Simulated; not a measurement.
Rows from a G0W0 calculation on Cs3SrPb2Br9 (perovskite [001] superlattice) (P4/mmm) (G0W0 on PBEsol, plane waves, PAW; PAW set soft_1; 2×2×2 mesh, 1068 empty bands, screening to 84 eV, PAW set soft_1 files), in eV. Spin-orbit coupling is left out.

The structure was built from a prototype and need not be the compound's stable phase.

| row | Σx | Σc | Vxc | Z |
| --- | --- | --- | --- | --- |
| A | -19.65 | 1.76 | -17.29 | 0.75 |
| B | -7.95 | -3.50 | -12.06 | 0.78 |
| C | -19.40 | 1.46 | -17.43 | 0.76 |
| D | -19.50 | 1.43 | -17.55 | 0.76 |
| E | -19.69 | 1.79 | -17.30 | 0.75 |
| F | -8.02 | -3.49 | -12.13 | 0.77 |

**Question.** Which rows are filled states and which are empty ones, and how can one tell?

Filled: A, C, D and E. Empty: B and F. The sign of Σc tells: for a filled state bare exchange, which holds its interaction with itself, lies below Vxc (Σx − Vxc is -1.9 eV or lower here) and screening gives part back as a positive Σc. For an empty state Σx lies above Vxc (+4.1 eV or more) and the Coulomb hole leaves Σc negative.

Cost of the run (G0W0, PBEsol, Cs3SrPb2Br9, 15 atoms, k-mesh 2×2×2, cutoff 420 eV, 1068 empty bands, screening cutoff 84 eV, contour deformation): 16 min of wall time on 8 threads of Arm Neoverse N1, shared host.

[Runs of the session that timed out or met a known fault of the program may be left out.]

[Cells called generated may have been cut or substituted from an entry of the Crystallography Open Database or the Materials Project.]

[Hosts, paths, dates, database ids (printed as entryN), source tags and the programs' standing remarks are cut or masked in the printed files.]
